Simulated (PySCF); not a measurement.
Si(F)2(Br)(Me) (CH3BrF2Si), SMILES C[Si](F)(F)Br. Coordinates come from a PBE0-D3(BJ)/def2-SVP optimisation.

All values below come from PBE0-D3(BJ)/def2-SVP run with PySCF 2.14.0.

Harmonic wavenumbers (cm⁻¹): 136, 164, 185, 237, 251, 323, 452, 727, 784, 803, 915, 978, 1279, 1417, 1421, 3070, 3181, 3186. Rotational constants (GHz): 3.659, 1.497, 1.458; symmetry number 1.

**Question.** Work out the zero-point energy and the ideal-gas rigid-rotor harmonic-oscillator thermochemistry at 298.15 K and 1 atm.

**Answer.** ZPE = ½ Σ hcν = ½ × 19510 cm⁻¹ = 116.70 kJ/mol. H − E(el) = 136.84 kJ/mol. Entropy in J/(mol K): translation 172.12, rotation 117.52, vibration 59.66, total 349.30. G − E(el) = 32.69 kJ/mol. Cp = 98.25 J/(mol K). Modes under 150 cm⁻¹ make the vibrational entropy uncertain.
